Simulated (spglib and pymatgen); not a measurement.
NbSiPt: orthorhombic, a = 6.4792 Å, b = 3.8274 Å, c = 7.3899 Å, α = 90.00°, β = 90.00°, γ = 90.00°.

Problem. Compute d for (-2 1 1) and (-2 1 2) and their interplanar angle.

Solution. d(-2 1 1) = 2.345 Å, d(-2 1 2) = 2.055 Å, angle between normals 15.3°; both lie in the zone [120].

Problem. Give the spacings of the planes (121) and (221) and the angle between them.

Solution. d(121) = 1.781 Å, d(221) = 1.608 Å, angle between normals 13.8°; both lie in the zone [0 1 -2].

Problem. Give the spacings of the planes (213) and (-1 3 -1) and the angle between them.

Solution. d(213) = 1.745 Å, d(-1 3 -1) = 1.234 Å, angle between normals 77.3°; both lie in the zone [-10 -1 7].

Coordinates from mp-10469 of the Materials Project (computed, not measured). Analysis: spglib and pymatgen, 0.01 Å.
